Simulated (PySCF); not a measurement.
Gas-phase reaction: 2 PO₂ + PH₃ + 2 O → 3 HPO₂

Method: PySCF energies plus ideal-gas RRHO corrections (1 bar). † marks an energy on the PBE0/def2-TZVP geometry and frequencies. MP2 freezes the core. Open shells (unrestricted): PO₂ (multiplicity 2), O (multiplicity 3); the rest are closed-shell singlets. Spin-orbit splitting is ignored; it lowers the true energy and changes the entropy of O. HPO₂: computed as isolated molecules; such fragments, hydroxides, amides, oligomers or adducts are transient or little studied in the gas. MP2 isn't extrapolated to the basis-set limit.

```json
[
 {"level": "BLYP/def2-TZVP†", "ΔH°(298 K), kJ": "-1255"},
 {"level": "HF/def2-TZVP†", "ΔH°(298 K), kJ": "-831"},
 {"level": "M06-2X/def2-TZVP†", "ΔH°(298 K), kJ": "?"},
 {"level": "MP2/def2-SVP†", "ΔH°(298 K), kJ": "-1220"},
 {"level": "MP2/def2-TZVPP†", "ΔH°(298 K), kJ": "?"},
 {"level": "PBE0/def2-QZVP†", "ΔH°(298 K), kJ": "?"},
 {"level": "ωB97M-V/def2-TZVP†", "ΔH°(298 K), kJ": "?"},
 {"level": "ωB97X-V/def2-TZVP†", "ΔH°(298 K), kJ": "-1284"}
]
```

Problem. Some entries are withheld; supply them.

Solution. 
- M06-2X/def2-TZVP†, ΔH°(298 K), kJ: -1323
- MP2/def2-TZVPP†, ΔH°(298 K), kJ: -1329
- PBE0/def2-QZVP†, ΔH°(298 K), kJ: -1263
- ωB97M-V/def2-TZVP†, ΔH°(298 K), kJ: -1322
